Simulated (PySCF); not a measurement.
Gas-phase reaction: SnH2 + 2 HF = SnH4 + 2 F

Energies from PySCF, thermal terms from the rigid-rotor harmonic-oscillator model, ideal gas at 1 bar. † marks an energy on the PBE0/def2-TZVP geometry and frequencies; other levels use their own. CCSD(T) freezes the core. Open shells (unrestricted): F (multiplicity 2, electronic degeneracy 6); the rest are closed-shell singlets. Spin-orbit splitting is ignored; it lowers the true energy and changes the entropy of F. Sn: scalar-relativistic def2 core potential, no spin-orbit coupling. SnH2: computed as isolated molecules; such fragments, hydroxides, amides, oligomers or adducts are transient or little studied in the gas. CCSD(T) isn't extrapolated to the basis-set limit; its ΔH°(298 K) is 534.3 kJ in def2-SVP and 587.7 kJ in def2-TZVPP. The harmonic model lacks anharmonicity and excited electronic states, which grow with temperature; levels with a mode under 35 cm⁻¹ are left out.

| level | ΔE electronic, kJ | ΔH°(298 K), kJ | ΔS°(298 K), J/K | ΔG°(1000 K), kJ |
|---|---|---|---|---|
| CCSD(T)/def2-SVP† | 545 | 534 | -27 | 558 |
| PBE/def2-SVP | 611 | 601 | -27 | 624 |
| PBE/def2-TZVP† | 643 | 632 | -27 | 656 |
| PBE0/def2-QZVP† | 605 | 595 | -27 | 619 |
| PBE0/def2-SVP† | 564 | 553 | -27 | 577 |
| PBE0/def2-TZVP | 590 | 579 | -27 | 603 |
| r2SCAN/def2-TZVP† | 589 | 578 | -27 | 602 |
| ωB97X-V/def2-TZVP† | 583 | 572 | -27 | 596 |
ΔH° is lowest at CCSD(T)/def2-SVP† and highest at PBE/def2-TZVP†. No reference value is set beside these.
